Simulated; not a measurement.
System: SnSO (1T monolayer (Janus)).

The cell holds 3 atoms: 1 Sn, 1 O and 1 S. Cell: a = 3.463 Å, b = 3.463 Å, c = 28.200 Å, α = 90.0°, β = 90.0°, γ = 120.0°. Vacuum lies along c.

```
Sn O S
1.0
     3.46275    0.00000    0.00000
    -1.73138    2.99883    0.00000
     0.00000    0.00000   28.20000
Sn O S
1 1 1
Direct
  0.00000 0.00000 0.51054
  0.33333 0.66667 0.54395
  0.66667 0.33333 0.45605
```

The structure was relaxed with PBE. The runs that relaxed it are not among those shown.

Gaps computed with an electronic-structure code without a self-energy: PBE 0.85 eV, PBE+SOC 0.82 eV, HSE06 1.73 eV and PBE0 2.43 eV.

Q: Estimate the G0W0@PBE gap with 6×6×1 mesh, 567 empty bands, screening to 90 eV, PAW set soft_1 files.

About 2.42 eV: on its mesh the run moves the gap from 0.85 eV by +1.57 eV. Among the scalar-relativistic levels given, PBE0 is nearest (+0.01 eV). Spin-orbit coupling is not in that value; its −0.03 eV at the PBE level would bring it to about 2.39 eV. Bands and cutoff are finite, so the gap is not at the basis limit. The miss can reach some tenths of an eV and take either sign; the mesh is an error of its own. The mesh in the plane is coarse for a sheet; gap and any exciton binding can still move on denser ones. The many-body steps are scalar-relativistic: spin-orbit coupling is not in them. The program marks a band-edge row as in doubt, so the gap is less sure than its digits.

Measured cost of this study's runs, whether or not they are used above (SnSO, 3 atoms, cutoff 420 eV), all on 4 threads of Arm Neoverse V1, shared host:

| run | level | k-mesh | empty bands | screening cutoff | frequencies | wall time |
| --- | --- | --- | --- | --- | --- | --- |
| SCF and bands | PBE | 6×6×1 | – | – | – | 4.2 s |
| G0W0 | PBE | 6×6×1 | 567 | 90 eV | contour deformation | 6.6 min |
| SCF and bands | HSE06 | 6×6×1 | – | – | – | 58 s |
| SCF and bands | PBE, spin-orbit | 9×9×1 | – | – | – | 26 s |
| SCF and bands | PBE0 | 6×6×1 | – | – | – | 56 s |

[Paths, hosts, dates, memory and timing lines, banners, echoed tables and standing remarks are left out of the program output.]

[Logs are printed without paths, hosts, clocks, repeated set-up lines and the standing remarks that a program may print on its own settings, such as how far it seeks lower states.]

[Runs of the session that timed out or met a known fault of the program may be left out.]

[Cells called generated may have been cut or substituted from an entry of the Crystallography Open Database or the Materials Project.]

[Hosts, paths, dates, database ids (printed as entryN), source tags and the programs' standing remarks are cut or masked in the printed files.]
